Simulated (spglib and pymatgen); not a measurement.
Space group P321 (No. 150); a = b = 5.165 Å, c = 8.424 Å, α = β = 90.00°, γ = 120.00°

```tsv
atom	site	symmetry	x	y	z
V	1a	32.	0.0000	0.0000	0.0000
Tl	1b	32.	0.0000	0.0000	0.5000
S	2d	3..	0.3333	0.6667	0.2075
O	6g	1	0.1396	0.3561	0.1477
O	2d	3..	0.3333	0.6667	0.3811
```

Question: Decompose the zone-centre vibrations into irreducible representations and say which are IR or Raman active.

Answer: Point group 32, 12 atoms in the primitive cell, 36 modes. Γ = 5A1 + 7A2 + 12E. Acoustic: A2 + E. IR active: 6A2 + 11E. Raman active: 5A1 + 11E. Silent: none. (Labels as in phonopy's character tables, standard setting.)

The structure is the DFT-relaxed one (GGA, GGA+U or r2SCAN) of Materials Project entry mp-1208013. Analysis: spglib and pymatgen, 0.01 Å.
